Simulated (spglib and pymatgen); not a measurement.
Space group P2₁/c (No. 14); a = 14.016 Å, b = 9.279 Å, c = 13.962 Å, α = 90.00°, β = 104.34°, γ = 90.00°

```json
[
 {"atom": "Tl", "site": "4e", "symmetry": "1", "x": "0.0467", "y": "0.1593", "z": "0.3083"},
 {"atom": "Tl", "site": "4e", "symmetry": "1", "x": "0.3502", "y": "0.1231", "z": "0.1309"},
 {"atom": "Tl", "site": "4e", "symmetry": "1", "x": "0.7941", "y": "0.3586", "z": "0.0149"},
 {"atom": "Bi", "site": "4e", "symmetry": "1", "x": "0.7333", "y": "0.0036", "z": "0.2015"},
 {"atom": "I", "site": "4e", "symmetry": "1", "x": "0.1080", "y": "0.3577", "z": "0.1196"},
 {"atom": "I", "site": "4e", "symmetry": "1", "x": "0.5972", "y": "0.1640", "z": "0.0313"},
 {"atom": "I", "site": "4e", "symmetry": "1", "x": "0.4251", "y": "0.4859", "z": "0.1817"},
 {"atom": "I", "site": "4e", "symmetry": "1", "x": "0.1879", "y": "0.8073", "z": "0.2073"},
 {"atom": "I", "site": "4e", "symmetry": "1", "x": "0.8976", "y": "0.0116", "z": "0.0856"},
 {"atom": "I", "site": "4e", "symmetry": "1", "x": "0.3162", "y": "0.1985", "z": "0.3838"}
]
```

Primitive lattice vectors (Å):
```
14.0165   0.0000   0.0000
 0.0000   9.2790   0.0000
-3.4575   0.0000  13.5272
```

Question: Compute the reciprocal basis b1, b2, b3 (a_i·b_j = 2π δ_ij).

Answer: rows in 1/Å:
```
0.4483  0.0000  0.1146
0.0000  0.6771  0.0000
0.0000  0.0000  0.4645
```

Zone volume 0.1410 Å⁻³.

Question: How many irreducible k-points remain of a Γ-centred 4×5×4 mesh, with time reversal?

Answer: 30 of 80.

The structure is the DFT-relaxed one (GGA, GGA+U or r2SCAN) of Materials Project entry mp-571219. Worked out with spglib and pymatgen to 0.01 Å.
